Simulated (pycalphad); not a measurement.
Computed with pycalphad from the COST 507 light-alloy database (1999), at 1 atm. The database dates from 1999; later assessments differ in places, in temperatures and in the compounds included. Amounts are mole fractions of atoms.

Question: Give the equilibrium state of Zr-48.1Sn (wt.%) at 1087 °C.

Answer: SN3ZR5, fraction 0.859, with 43.8 Sn wt.%; SN2ZR, fraction 0.141, with 72.2 Sn wt.%.

Question: Give the equilibrium state of Zr-48.1Sn (wt.%) at 1247 °C.

Answer: SN3ZR5, fraction 0.898, with 43.8 Sn wt.%; liquid, fraction 0.102, with 81.9 Sn wt.%.

Database names, with the compositions (at.%) that they take in these runs: SN3ZR5: Zr 62 Sn 38; SN2ZR: Sn 67 Zr 33.
